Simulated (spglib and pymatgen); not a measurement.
Total pair distribution g(r) of the ideal crystal, all pairs weighted alike, broadened by a Gaussian of σ = 0.08 Å:

```csv
r (Å),g(r)
2.2,0.00
2.3,0.05
2.4,0.64
2.5,2.94
2.6,6.59
2.7,5.90
2.8,1.61
2.9,0.11
3.0,0.00
3.1,0.00
3.2,0.00
3.3,0.04
3.4,0.14
3.5,0.27
3.6,0.50
3.7,1.21
3.8,2.08
3.9,0.93
4.0,0.09
4.1,0.00
4.2,0.03
4.3,0.28
4.4,1.02
4.5,2.86
4.6,4.53
4.7,2.58
4.8,0.59
4.9,0.09
5.0,0.08
5.1,0.38
5.2,0.85
5.3,1.12
5.4,0.99
5.5,0.44
5.6,0.29
5.7,0.30
5.8,0.47
5.9,1.68
6.0,3.07
```

Problem. Which structure gives this pair distribution?
A) Hf2Sb3Te, Cm (No. 8), a = 10.6627 Å, b = 3.6923 Å, c = 8.7512 Å, α = γ = 90.00°, β = 119.06°
B) DySbTe3, R3m, hexagonal axes (No. 160), a = b = 4.3561 Å, c = 31.4143 Å, α = β = 90.00°, γ = 120.00°
C) GeSbTe3, R3m, hexagonal axes (No. 160), a = b = 4.2070 Å, c = 29.6144 Å, α = β = 90.00°, γ = 120.00°
D) Ni6SbTe2, I4mm (No. 107), a = b = 3.8084 Å, c = 19.2424 Å, α = β = γ = 90.00°

Solution. D, Ni6SbTe2, I4mm (No. 107), a = b = 3.8084 Å, c = 19.2424 Å, α = β = γ = 90.00°

Other candidates: Hf2Sb3Te, DFT-relaxed, Materials Project mp-1224341; GeSbTe3, DFT-relaxed, Materials Project mp-1224339; DySbTe3, DFT-relaxed, Materials Project mp-1225550.

The structure is the DFT-relaxed one (GGA, GGA+U or r2SCAN) of Materials Project entry mp-1219798. (spglib and pymatgen; tolerance 0.01 Å.)
